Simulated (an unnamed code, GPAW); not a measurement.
# Ballistic transport through butane-1,4-diamine between two Au chains, from relaxation to T(E), part 2 of 4

How well does butane-1,4-diamine between two Au chains conduct once its atoms have relaxed, and how much do cheaper levels lose?

GPAW 26.7.0 and the unnamed code; unnamed-code plane waves; relaxation of the junction with the lead ends held; PAW set soft_1 (the session's first sound run).

So far. Step 2 (Relaxing the atoms): The relaxation lowered the energy of the cell by 1.76 eV.

### 3. Plane waves, PBE

Plane waves give the reference curve, free of the bias of atom-centred orbitals.

This step: unnamed-code plane waves; Landauer transmission by layers, zero bias; PAW set soft_1 (unnamed code).

input.yaml

```yaml
crystal:
  lattice:
    - [9.2346279566, 0.0, 0.0]
    - [0.0, 9.0, 0.0]
    - [0.0, 0.0, 38.3728066889]
  atoms:
    - { symbol: Au, position: [0.5, 0.5, 0.0338781578] }
    - { symbol: Au, position: [0.5, 0.5, 0.1016344734] }
    - { symbol: Au, position: [0.5, 0.5, 0.169390789] }
    - { symbol: Au, position: [0.5, 0.5, 0.2371471046] }
    - { symbol: Au, position: [0.6137167286, 0.5094317109, 0.3002118763] }
    - { symbol: Au, position: [0.5237566369, 0.5075848026, 0.3630899663] }
    - { symbol: "N", position: [0.4397470971, 0.5073699932, 0.4176703079] }
    - { symbol: H, position: [0.3733169033, 0.5984462323, 0.4180949352] }
    - { symbol: H, position: [0.3730490649, 0.4164791409, 0.4180881572] }
    - { symbol: H, position: [0.6063793674, 0.6041211101, 0.4469407268] }
    - { symbol: H, position: [0.6040038246, 0.4082644749, 0.4472736061] }
    - { symbol: C, position: [0.5347004187, 0.5071423993, 0.4490140048] }
    - { symbol: C, position: [0.4518877248, 0.5092419262, 0.4838871534] }
    - { symbol: H, position: [0.3827071743, 0.6090632765, 0.4848343294] }
    - { symbol: H, position: [0.378125455, 0.4129464344, 0.4848489166] }
    - { symbol: H, position: [0.6192444146, 0.4060090739, 0.5153944117] }
    - { symbol: H, position: [0.6261182986, 0.6020134414, 0.5150835298] }
    - { symbol: C, position: [0.5512226768, 0.5066670825, 0.5161891996] }
    - { symbol: C, position: [0.4683607869, 0.5106781939, 0.5510479957] }
    - { symbol: H, position: [0.3933347548, 0.4163413427, 0.5528995259] }
    - { symbol: H, position: [0.4025752353, 0.6119924843, 0.5529625783] }
    - { symbol: H, position: [0.6242394763, 0.4109617061, 0.582163579] }
    - { symbol: H, position: [0.6346241019, 0.5926044065, 0.5819238103] }
    - { symbol: "N", position: [0.5629900395, 0.5057935353, 0.5824385888] }
    - { symbol: Au, position: [0.4789886913, 0.5124074682, 0.6370264334] }
    - { symbol: Au, position: [0.3878847406, 0.5236010401, 0.6997655298] }
    - { symbol: Au, position: [0.5, 0.5, 0.7628528954] }
    - { symbol: Au, position: [0.5, 0.5, 0.830609211] }
    - { symbol: Au, position: [0.5, 0.5, 0.8983655266] }
    - { symbol: Au, position: [0.5, 0.5, 0.9661218422] }
kpoints:
  mp_grid: { grid: [1, 1, 2] }
hamiltonian:
  xc: pbe
  pseudopotentials: { kind: paw, paw: { folder: soft_1 } }
scf:
  occupations: { method: fermi_dirac, width: 0.1 }
output:
  transmission:
    leads: [[0, 1]]
    e_range: [-2, 2]
    de: 0.025
    kmesh: [1, 1]
    reduced_basis: true
  write_potential: true
  write_density: true
  volumetric_format: npy
  elf: true
```

Started as:

```
$ dft run input.yaml --threads 4 --pin off --max-ram 8192MiB --backend cpu --events-out ev --progress --plain --runs-dir out
```

Numbers of over 12 decimals in the logs are rounded to 6 here.

The log of the run:

```text
[...]
Crystal: 30 atoms, lattice volume = 3189.227 Å³
Basis set: ecut = 420 eV, 62345 PW (Γ)
Bands: 163, of which v1, the nominal top of the filled ones, is band 133 counted from 1 (132 counted from 0)
Symmetry: 1 space group operations
[...]
k-points: 2
[...]
SCF iter   1: F=—  HF=-159774.005557 eV  |F-HF|=—  |Δ(HF+E_count)|=         —  Δρ=3.01e-2  dr2=3.21e1  ethr=3.10e-3  ⟨swp⟩=8.5  Hψ=1489  notcnv=0  defer=10
[...]
SCF iter  13: F=-159763.861385 eV  HF=-159763.861385 eV  |F-HF|=7.60e-9  |Δ(HF+E_count)|=   2.46e-8  Δρ=5.37e-7  dr2=1.86e-8  ethr=3.76e-11  ⟨swp⟩=20.0  Hψ=1918  notcnv=0
SCF 1 converged in 13 iterations: F = -159763.861385 eV  dr2 = 1.86e-8
[...]
transmission: 49 of 294 steps passed
transmission: 98 of 294 steps passed
[...]
transmission: 294 of 294 steps passed
WARN: The output density's exchange-correlation potential varies sharply where the density is thin. Do not read a vacuum level from v_tot or v_xc, or from such a field of the output density. On a cell that repeats whose density bears no net charge and no dipole along the vacuum's axis use v_es (v_loc + v_h of the components); under efield.dipole_correction with no amplitude use v_es + v_field, which holds any externa [...]
SCF converged after 13 iterations
Free energy (F): -159763.861385 eV
[...]
Internal energy: -159763.498283 eV  (E = F + TS)
E sigma→0 (E₀):  -159763.679834 eV
Entropy (-TS):   -0.363101 eV (-12.103 meV/atom)
Fermi energy:    -3.406064 eV
[...]
--- Band table (eV) ---
  k-point 0: bands = [... 129 lower, -3.8154, -3.6755, -3.6307, -3.6107, -3.3265, -2.6020, -1.7733, -1.2177, ... 26 higher]
  k-point 1: bands = [... 129 lower, -3.8096, -3.6742, -3.6313, -3.6107, -3.3376, -2.5817, -1.8040, -1.3409, ... 26 higher]
--- Transmission ---
  basis      : 733 plane waves across, 49 finite elements along
  points     : 1, standing for a mesh of 1 x 1
  filling    : by the input's occupations and mesh, since the crystals that have channels conduct as metals do. If one of these is a semiconductor, that mesh has misplaced its level
  energies   : 161 from -2.000000 to 2.000000 eV about the Fermi level, 0.025000 eV apart; the leads are filled to 0.000000 eV, and channels, transmission and decay are at 0.000000 eV
  crystal 0  : Au1, at the sites [0, 1], period 2.6000 Å, over 20.80 Å; its Hamiltonian steps by up to 30.4 meV: too much for a lead, lay more layers or, if its atoms are ordered, name the step of that order
    offset         : up to 0.0000 Å between an atom of the period and one for which it stands
    filled         : 103.4 meV over the level at which it is neutral
    channels       : 1.000000e0 a spin
    conductance    : 9.5312e13 S/m² at 300 K; may be off by some 0.0 % by where its bands' edges are placed, 72.7 % from the distance to neutral
  junction   : crystal 0 to crystal 0, 0.70 to 36.47 Å
    transmission   : 8.886751e-4 a spin
    error estimate : 2.748733e-8 a spin from the reduction of the transverse basis, at the most 3.778890e-5 at -1.450000 eV
    conductance    : 8.3324e10 S/m² at 300 K (8.3426e10 on every other energy)
    error estimate : 0.1 % from the energy spacing and 0.0 % from band edges of the leads and from resonances (wavevectors taken as independent; lower de), 0.0 % from the reduction of the transverse basis, 3.6 % from the steps of its leads' Hamiltonians or their offsets (lay more layers), 14.0 % from the distance to neutral
    resistance     : 1.1991e1 Ω µm² beyond half of each lead's own
```

Wall time 2.5 min (4 threads of AMD EPYC 7R13 (Zen 3), shared host); peak memory 4.9 GiB.

The column dr2 measures how far the density is from self-consistency, as an energy; F and HF (Harris–Foulkes) agree once it is small.

This step gave:

```yaml
free_energy: -159763.8614 eV
lead_level: 0 eV from the Fermi level
transmission_at_the_fermi_level_one_spin: 8.89e-4
open_channels_of_the_lead_at_the_fermi_level_one_spin: 1
step_of_the_potential_along_the_lead: 30.4 meV
offset_of_the_lead: 0 Å
filling_of_the_lead_less_its_bulk_value_in_size: 103.4 meV
conductance: 8.94e-4 G₀
```

One spin. Transmission, zone mean against energy, zero at the Fermi level:

energy (eV), transmission, zone mean and a bar:
```
   -2.000     0.0095 ########
   -1.800     0.0090 #######
   -1.600     0.0028 ##
   -1.575     0.0034 ##
   -1.425     0.0338 ##############################
   -1.400     0.0242 #####################
   -1.200     0.0018 #
   -1.125     0.0245 ######################
   -1.000     0.0028 ##
   -0.800     0.0014 
   -0.600     0.0011 
   -0.400     0.0010 
   -0.200     0.0014 #
    0.000     0.0009 
    0.200     0.0009 
    0.400     0.0009 
    0.600     0.0011 
    0.800     0.0014 #
    1.000     0.0019 #
    1.200     0.0027 ##
    1.400     0.0038 ###
    1.600     0.0047 ###
    1.625     0.0047 ###
    1.800     0.0026 ##
    2.000     0.0191 #################
```

One spin. Open channels, zone mean against energy, zero at the Fermi level:

energy (eV), open channels, zone mean and a bar from the least value:
```
   -2.000       3.00 ############
   -1.900       3.00 ############
   -1.800       3.00 ############
   -1.700       3.00 ############
   -1.600       3.00 ############
   -1.500       3.00 ############
   -1.400       5.00 ########################
   -1.300       5.00 ########################
   -1.200       5.00 ########################
   -1.100       6.00 ##############################
   -1.000       6.00 ##############################
   -0.900       4.00 ##################
   -0.800       4.00 ##################
   -0.700       4.00 ##################
   -0.600       4.00 ##################
   -0.500       4.00 ##################
   -0.400       4.00 ##################
   -0.300       4.00 ##################
   -0.200       3.00 ############
   -0.100       1.00 
    0.000       1.00 
    0.100       1.00 
    0.200       1.00 
    0.300       1.00 
    0.400       1.00 
    0.500       1.00 
    0.600       1.00 
    0.700       1.00 
    0.800       1.00 
    0.900       1.00 
    1.000       1.00 
    1.100       1.00 
    1.200       1.00 
    1.300       1.00 
    1.400       1.00 
    1.500       1.00 
    1.600       1.00 
    1.700       1.00 
    1.800       1.00 
    1.900       1.00 
    2.000       1.00
```

Crystal 0, spin -, k parallel (0, 0); distinct values, listed up to 1.5 1/Å. Im kz of the slowest decaying states against energy, zero at the Fermi level:

| energy (eV) | decay 1 (Å⁻¹) | decay 2 (Å⁻¹) | decay 3 (Å⁻¹) | decay 4 (Å⁻¹) |
| --- | --- | --- | --- | --- |
| -2.000 | 0.621 | 0.706 | 0.706 | 1.45 |
| -1.800 | 0.550 | 0.578 | 0.578 | 1.43 |
| -1.600 | 0.381 | 0.382 | 0.466 | 1.41 |
| -1.400 | 0.359 | 1.39 | 1.40 | 1.40 |
| -1.200 | 0.197 | 1.37 | 1.38 | 1.38 |
| -1.000 | 1.36 | 1.36 | 1.36 | 1.47 |
| -0.800 | 0.352 | 0.352 | 1.34 | 1.34 |
| -0.600 | 0.533 | 0.533 | 1.32 | 1.32 |
| -0.400 | 0.645 | 0.645 | 1.30 | 1.30 |
| -0.200 | 0.108 | 0.727 | 1.28 | 1.28 |
| 0.000 | 0.123 | 0.124 | 0.254 | 0.791 |
| 0.200 | 0.197 | 0.198 | 0.342 | 0.844 |
| 0.400 | 0.245 | 0.245 | 0.410 | 0.888 |
| 0.600 | 0.279 | 0.280 | 0.465 | 0.926 |
| 0.800 | 0.306 | 0.306 | 0.511 | 0.959 |
| 1.000 | 0.327 | 0.327 | 0.551 | 0.988 |
| 1.200 | 0.342 | 0.343 | 0.585 | 1.01 |
| 1.400 | 0.354 | 0.355 | 0.614 | 1.04 |
| 1.600 | 0.362 | 0.363 | 0.640 | 1.06 |
| 1.800 | 0.367 | 0.368 | 0.663 | 1.05 |
| 2.000 | 0.369 | 0.369 | 0.684 | 1.02 |

Crystal 0, spin -, k parallel (0, 0). The Re kz of states that move upwards by energy, zero at the Fermi level:

| energy (eV) | channel 1 (Å⁻¹) | channel 2 (Å⁻¹) | channel 3 (Å⁻¹) | channel 4 (Å⁻¹) | channel 5 (Å⁻¹) | channel 6 (Å⁻¹) |
| --- | --- | --- | --- | --- | --- | --- |
| -2.000 | -0.693 | -0.692 | 0.643 | - | - | - |
| -1.800 | -0.629 | -0.628 | 0.671 | - | - | - |
| -1.600 | -0.568 | -0.568 | 0.700 | - | - | - |
| -1.400 | -0.511 | -0.510 | 0.282 | 0.283 | 0.731 | - |
| -1.200 | -0.454 | -0.453 | 0.611 | 0.611 | 0.766 | - |
| -1.000 | -0.397 | -0.396 | 0.229 | 0.805 | 0.930 | 0.930 |
| -0.800 | -0.338 | -0.338 | 0.380 | 0.854 | - | - |
| -0.600 | -0.276 | -0.275 | 0.483 | 0.917 | - | - |
| -0.400 | -0.206 | -0.204 | 0.562 | 1.01 | - | - |
| -0.200 | -0.109 | -0.107 | 0.625 | - | - | - |
| 0.000 | 0.675 | - | - | - | - | - |
| 0.200 | 0.715 | - | - | - | - | - |
| 0.400 | 0.749 | - | - | - | - | - |
| 0.600 | 0.779 | - | - | - | - | - |
| 0.800 | 0.805 | - | - | - | - | - |
| 1.000 | 0.829 | - | - | - | - | - |
| 1.200 | 0.852 | - | - | - | - | - |
| 1.400 | 0.873 | - | - | - | - | - |
| 1.600 | 0.893 | - | - | - | - | - |
| 1.800 | 0.913 | - | - | - | - | - |
| 2.000 | 0.932 | - | - | - | - | - |

The electrostatic potential energy of an electron (with the applied field's), less the Fermi level, planar mean oscillates, so the rows of the table below give means over windows of 2 Å about each position, cut where the curve ends. Its first 14 maxima inside the range that stand out by 2 % of the span (Å: eV): 2.6: 6.04, 5.3: 5.97, 7.8: 5.87, 10.2: 5.35, 12.6: 4.88, 15.1: 3.66, 16.6: 2.30, 17.9: 2.39, 19.2: 2.17, 20.5: 2.39, 21.7: 2.30, 23.3: 3.66, 25.7: 4.87, 28.1: 5.35. Its first 14 minima: 1.3: 4.51, 3.8: 4.48, 6.5: 4.43, 9.1: 4.14, 11.5: 3.73, 14.1: 2.85, 16.1: 1.79, 17.2: 1.43, 18.6: 1.34, 19.8: 1.34, 21.2: 1.43, 22.3: 1.79, 24.3: 2.85, 26.9: 3.72.

The electrostatic potential energy of an electron (with the applied field's), less the Fermi level, planar mean by z; means over each step:

z (Å), electrostatic potential energy of an electron (with the applied field's), less the Fermi level, planar mean (eV) and a bar from the least value:
```
        0       5.50 ##############################
        2       5.31 ############################
        4       5.04 ##########################
        6       5.13 ###########################
        8       5.26 ############################
       10       4.78 ########################
       12       4.27 ####################
       14       3.39 #############
       16       2.49 ######
       18       1.81 
       20       1.91 #
       22       2.11 ##
       24       3.26 ############
       26       4.28 ####################
       28       4.74 ########################
       30       5.06 ##########################
       32       4.99 ##########################
       34       5.14 ###########################
       36       5.46 ##############################
       38       5.15 ###########################
```

The valence density, planar mean oscillates, so the rows of the table below give means over windows of 1 Å about each position, cut where the curve ends. Its first 14 maxima inside the range that stand out by 2 % of the span (Å: e/Å³): 1.3: 0.207, 3.8: 0.205, 6.5: 0.207, 9.1: 0.208, 11.5: 0.209, 13.9: 0.208, 16.1: 0.0830, 17.2: 0.0683, 18.6: 0.0687, 19.8: 0.0687, 21.2: 0.0682, 22.3: 0.0830, 24.4: 0.208, 26.9: 0.209. Its first 14 minima: 2.6: 0.0149, 5.3: 0.0148, 7.8: 0.0152, 10.4: 0.0183, 12.8: 0.0206, 15.1: 0.0189, 16.6: 0.0514, 17.9: 0.0398, 19.2: 0.0492, 20.5: 0.0399, 21.7: 0.0512, 23.3: 0.0189, 25.6: 0.0208, 28.0: 0.0183.

Valence density, planar mean against z; means over each step:

| z (Å) | valence density, planar mean (e/Å³) |
| --- | --- |
| 0 | 0.0221 |
| 1 | 0.142 |
| 2 | 0.0737 |
| 3 | 0.0451 |
| 4 | 0.163 |
| 5 | 0.0275 |
| 6 | 0.109 |
| 7 | 0.109 |
| 8 | 0.0277 |
| 9 | 0.164 |
| 10 | 0.0466 |
| 11 | 0.107 |
| 12 | 0.114 |
| 13 | 0.0440 |
| 14 | 0.167 |
| 15 | 0.0333 |
| 16 | 0.0671 |
| 17 | 0.0595 |
| 18 | 0.0486 |
| 19 | 0.0578 |
| 20 | 0.0560 |
| 21 | 0.0563 |
| 22 | 0.0659 |
| 23 | 0.0363 |
| 24 | 0.120 |
| 25 | 0.101 |
| 26 | 0.0540 |
| 27 | 0.160 |
| 28 | 0.0299 |
| 29 | 0.147 |
| 30 | 0.0693 |
| 31 | 0.0486 |
| 32 | 0.161 |
| 33 | 0.0260 |
| 34 | 0.114 |
| 35 | 0.104 |
| 36 | 0.0291 |
| 37 | 0.165 |
| 38 | 0.0512 |

Valence density in the ca plane at fractional y = 0.506, with atoms of Au and N and C within 0.2 Å of it. It is the smooth field of the valence electrons, not physical close to the nuclei.

Ten steps, logarithmic in the rise over the least value, from '0' (0 e/Å³) to '9' (13 e/Å³), each cell a mean:
```
00000000000000000000000000000000000000000000
00000000000000000000000000000000000000000000
00000000000000000000000000000000000000000000
00000000000000000000000000000000000000000000
00000000000000000000000000000000000000000000
00000000000000000000000000000000000000000000
00000000000000000000000000000000000000000000
11000001110000121100122210000000000000000000
32100012321001343211245431111100000000012221
74210124543113455322356642234321000000124553
86322235554334555544467753467642111111247886
97334555555555555555556543689863223322268997
75346665445555444455543323699963346653358997
43346764334555322345431112588753478975346775
21235653112443211234320001355533479985223332
00013321001222100012110000122212378874211111
00001110000110000000000000000001246642100000
00000000000000000000000000000000122221000000
00000000000000000000000000000000001100000000
00000000000000000000000000000000000000000000
00000000000000000000000000000000000000000000
00000000000000000000000000000000000000000000
00000000000000000000000000000000000000000000
00000000000000000000000000000000000000000000
```
Columns run along c (16.0 Å, from fractional 0.37 to 0.79 of the cell), rows up along a (9.2 Å). Atoms in or near the plane, at fractional coordinates: N at (0.42, 0.44), C at (0.45, 0.53), C at (0.48, 0.45), C at (0.52, 0.55), C at (0.55, 0.47), N at (0.58, 0.56), Au at (0.64, 0.48), Au at (0.70, 0.39), Au at (0.76, 0.50).

Electrostatic potential energy in the ca plane at fractional y = 0.506, with atoms of Au and N and C within 0.2 Å of it. With pseudopotentials it is smooth inside the atoms' cores, unlike the true potential.

Ten even steps from '0' (-50 eV) to '9' (3 eV), each cell a mean:
```
99999999999999999999999999999999999999999999
99999999999999999999999999999999999999999999
99999999999999999999999999999999999999999999
99999999999999999999999999999999999999999999
99999999999999999999999999999999999999999999
99999999999999999999999999999999999999999999
99999999999866789999999999999999999999999999
99999999998411268999999999999999999889999888
99999989987100048887789999988889998778898755
68998645787100048742248999863368885114888400
15885101478411268510016898830037873002766300
03773000278866788400005875530035344114411433
03784000379999999620027730144451005666100478
36887323689999999875578720058872006888412689
89999877899999999998899852378886458898867899
99999999999999999999999987889998889999989999
99999999999999999999999998899999999999999999
99999999999999999999999999999999999999999999
99999999999999999999999999999999999999999999
99999999999999999999999999999999999999999999
99999999999999999999999999999999999999999999
99999999999999999999999999999999999999999999
99999999999999999999999999999999999999999999
99999999999999999999999999999999999999999999
```
Columns run along c (16.0 Å, from fractional 0.18 to 0.60 of the cell; values clipped at the 3rd and 97th percentile), rows up along a (9.2 Å). Atoms in or near the plane, at fractional coordinates: Au at (0.24, 0.50), Au at (0.30, 0.61), Au at (0.36, 0.52), N at (0.42, 0.44), C at (0.45, 0.53), C at (0.48, 0.45), C at (0.52, 0.55), C at (0.55, 0.47), N at (0.58, 0.56).

ELF in the ca plane at fractional y = 0.506, with atoms of Au and N and C within 0.2 Å of it. It is the smooth field of the valence electrons, not physical close to the nuclei.

Ten even steps from '0' (0.00) to '9' (0.90), each cell a mean:
```
00000000000000000000000000000000000000000000
00000000000000000000000000000000000000000000
00000000000000000000000000000000000000000000
00000000000111110000000000000000000000000000
00000000001222211000000000000000000000000000
00000000001233321101111000000000000000000000
11001111001344422112222100001100001221000121
21111222111455532223333100023310013443001454
32222333322577643334443200156630015775102677
43223454323578643345553210257642135545424754
54234565423455533357753244452266577217867833
64334687522344433368752488883499689659946988
64224676422233322356642795696797159768612667
54223555421122212345432772474465246424545421
43212344321011111234321466762136764101577410
32111233211000001223210246641014653000355300
21101122210000000122100013320002331000122100
10000011100000000011000001100000110000000000
00000000000000000000000000000000000000000000
00000000000000000000000000000000000000000000
00000000000000000000000000000000000000000000
00000000000000000000000000000000000000000000
00000000000000000000000000000000000000000000
00000000000000000000000000000000000000000000
```
Columns run along c (16.0 Å, from fractional 0.18 to 0.60 of the cell), rows up along a (9.2 Å). Atoms in or near the plane, at fractional coordinates: Au at (0.24, 0.50), Au at (0.30, 0.61), Au at (0.36, 0.52), N at (0.42, 0.44), C at (0.45, 0.53), C at (0.48, 0.45), C at (0.52, 0.55), C at (0.55, 0.47), N at (0.58, 0.56).

The largest of the program's own error estimates on the conductance is 14 %. T at the Fermi level is 8.9e-4; the potential still steps by 30.4 meV from one lead period to the next, more than the program accepts for a lead, so the cell is too short for a firm reference, and the program's own error estimates apply.

(Part 2 of 4 ends here.)

[Logs are printed without paths, hosts, clocks, repeated set-up lines and the standing remarks that a program may print on its own settings, such as how far it seeks lower states.]

[Hosts, paths, dates, database ids (printed as entryN), source tags and the programs' standing remarks are cut or masked in the printed files.]
